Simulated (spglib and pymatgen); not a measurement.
Space group P4/nmm, origin choice 1 (No. 129); a = b = 4.4203 Å, c = 10.4344 Å, α = β = γ = 90.00°

| atom | site | symmetry | x | y | z |
|---|---|---|---|---|---|
| Nd | 2c | 4mm | 0.5000 | 0.0000 | 0.2430 |
| Sb | 2a | -4m2 | 0.0000 | 0.0000 | 0.0000 |
| Sb | 2c | 4mm | 0.0000 | 0.5000 | 0.3277 |
| Au | 2b | -4m2 | 0.5000 | 0.5000 | 0.5000 |

Task: Which reflections appear in the electron diffraction pattern down [101]?

Result: one of each Friedel pair, out to 0.86 1/Å (kinematic intensities, thin crystal, no double diffraction; above 0.5 % of the strongest):

```
hkl      g (1/Å)  d (Å)  I (%)
-------  -------  -----  -----
1 0 -1     0.246  4.070    1.1
1 1 -1     0.334  2.994    0.8
1 -1 -1    0.334  2.994    0.8
020        0.452  2.210    100
2 0 -2     0.491  2.035    1.3
2 1 -2     0.541  1.849    3.3
2 -1 -2    0.541  1.849    3.3
2 2 -2     0.668  1.497    0.8
2 -2 -2    0.668  1.497    0.8
3 0 -3     0.737  1.357    2.1
3 1 -3     0.771  1.297    2.4
3 -1 -3    0.771  1.297    2.4
2 3 -2     0.838  1.193    1.3
2 -3 -2    0.838  1.193    1.3
3 2 -3     0.865  1.156    1.5
3 -2 -3    0.865  1.156    1.5
```

The structure is the DFT-relaxed one (GGA, GGA+U or r2SCAN) of Materials Project entry mp-1079312. (spglib and pymatgen; tolerance 0.01 Å.)
